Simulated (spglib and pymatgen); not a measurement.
Space group P4/mbm (No. 127); a = 7.4228 Å, b = 7.4228 Å, c = 6.3920 Å, α = 90.00°, β = 90.00°, γ = 90.00°

| atom | site | symmetry | x | y | z |
|---|---|---|---|---|---|
| Rb | 2a | 4/m.. | 0.0000 | 0.0000 | 0.0000 |
| Rb | 4h | m.2m | 0.3273 | 0.1727 | 0.5000 |
| Pd | 2d | m.mm | 0.0000 | 0.5000 | 0.0000 |
| F | 8k | ..m | 0.1345 | 0.3655 | 0.2133 |
| F | 2b | 4/m.. | 0.5000 | 0.5000 | 0.5000 |

Problem. List all atoms of the conventional cell.

Solution. 18 atoms, in fractional coordinates:

| atom | x | y | z |
|---|---|---|---|
| Rb | 0.0000 | 0.0000 | 0.0000 |
| Rb | 0.5000 | 0.5000 | 0.0000 |
| Rb | 0.1727 | 0.6727 | 0.5000 |
| Rb | 0.3273 | 0.1727 | 0.5000 |
| Rb | 0.6727 | 0.8273 | 0.5000 |
| Rb | 0.8273 | 0.3273 | 0.5000 |
| Pd | 0.0000 | 0.5000 | 0.0000 |
| Pd | 0.5000 | 0.0000 | 0.0000 |
| F | 0.1345 | 0.3655 | 0.2133 |
| F | 0.1345 | 0.3655 | 0.7867 |
| F | 0.3655 | 0.8655 | 0.2133 |
| F | 0.3655 | 0.8655 | 0.7867 |
| F | 0.6345 | 0.1345 | 0.2133 |
| F | 0.6345 | 0.1345 | 0.7867 |
| F | 0.8655 | 0.6345 | 0.2133 |
| F | 0.8655 | 0.6345 | 0.7867 |
| F | 0.0000 | 0.0000 | 0.5000 |
| F | 0.5000 | 0.5000 | 0.5000 |

The structure is the DFT-relaxed one (GGA, GGA+U or r2SCAN) of Materials Project entry mp-8201. (spglib and pymatgen; tolerance 0.01 Å.)
